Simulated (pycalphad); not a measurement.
Source of the numbers: pycalphad with the COST 507 light-alloy database (1999); pressure 1 atm. No gas phase is included, though pure Zn would boil below 1450 K. The database dates from 1999; later assessments differ in places, in temperatures and in the compounds included. Diffusion is slow at the low end, where real alloys seldom reach equilibrium.

## Zn-36.68Al (at.%): equilibrium cooling sequence

```tsv
T (K)	phases above	phases below
753.4	LIQUID	FCC_A1 + LIQUID
667.4	FCC_A1 + LIQUID	FCC_A1
589.5	FCC_A1	FCC_A1 + HCP_ZN
```

Changes were sought between steps of 50 K, so a narrower field can be missed.

FCC_A1 is fcc; HCP_ZN is hcp (Zn).
